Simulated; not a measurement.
Reaction (SMILES): C=[SiH2] (CH4Si) [methylidenesilane] -> [CH-]=[SiH2] + H+

Wanted: gas-phase deprotonation energy (enthalpy at 298 K), in kcal/mol. Conventions: no spin-orbit coupling; LANL2DZ with its own core potentials from Na on; 6-31G* and kin with 6d, 5d where marked; non-relativistic; 6-311+G** with 5d, 6d on Na to Ar. First-principles rows: single points at B3LYP-D3(BJ) geometries, with unscaled harmonic terms from B3LYP/6-31G* at its own minima. Sets without +, aug- or the D of def2-TZVPD hold no diffuse functions, which anions need. The Hartree-Fock reference of C=[SiH2] (CH4Si), [CH-]=[SiH2] is unstable towards a lower, spin-broken solution.

```tsv
level	program	gas-phase deprotonation energy (enthalpy at 298 K) (kcal/mol)
HF/STO-3G	unnamed code	531.0
HF/3-21G	unnamed code	409.3
HF/LANL2DZ	unnamed code	405.9
HF/6-31G*	unnamed code	407.3
HF/6-311+G**	unnamed code	398.9
```

No value to compare with is used here. The 5 habitual levels span 398.9 (HF/6-311+G**) to 531.0 kcal/mol (HF/STO-3G).

The sets are all those run for this method; runs whose electronic state is in doubt are left out.
